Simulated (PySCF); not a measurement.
Gas-phase reaction: SiN + SiH3 + 3 F2 → SiF4.NH3 + SiF2

Method: PySCF energies (xtb for GFN2) plus ideal-gas RRHO corrections (1 bar). † marks an energy on the PBE0/def2-TZVP geometry and frequencies; other levels use their own. 6-31G* has spherical d functions here. Open shells (unrestricted): SiN (multiplicity 2), SiH3 (multiplicity 2); the rest are closed-shell singlets. GFN2 has no spin-polarisation term. B3LYP is the form with VWN-RPA correlation. Adducts (SiF4.NH3) have no counterpoise correction, and HF, PBE, BLYP, B3LYP and PBE0 lack dispersion. SiF4.NH3: computed as isolated molecules; such fragments, hydroxides, amides, oligomers or adducts are transient or little studied in the gas. The harmonic model lacks anharmonicity and excited electronic states, which grow with temperature; levels with a mode under 35 cm⁻¹ are left out. Internal rotation in SiF4.NH3 is treated as a harmonic vibration of one conformer, which makes the entropy rough.

ΔH° and ΔS° at 298 K: B3LYP/6-31G* -2806 kJ, -442 J/K; B3LYP/def2-TZVP† -2893 kJ, -442 J/K; BLYP/def2-TZVP† -2756 kJ, -442 J/K; GFN2-xTB -2386 kJ, -422 J/K; M06-2X/def2-TZVP† -3054 kJ, -442 J/K.

With the heat capacities included, give log10 K (1 bar) at 800, 1000, 1400, 1600, 2500 K from B3LYP/6-31G*, B3LYP/def2-TZVP†, BLYP/def2-TZVP†, GFN2-xTB, M06-2X/def2-TZVP†.


```tsv
T (K)	B3LYP/6-31G*	B3LYP/def2-TZVP†	BLYP/def2-TZVP†	GFN2-xTB	M06-2X/def2-TZVP†
800	160.2	165.9	157.0	133.8	176.4
1000	123.7	128.2	121.1	102.8	136.6
1400	82.0	85.2	80.1	67.3	91.2
1600	69.0	71.8	67.4	56.3	77.1
2500	36.4	38.2	35.3	28.6	41.5
```
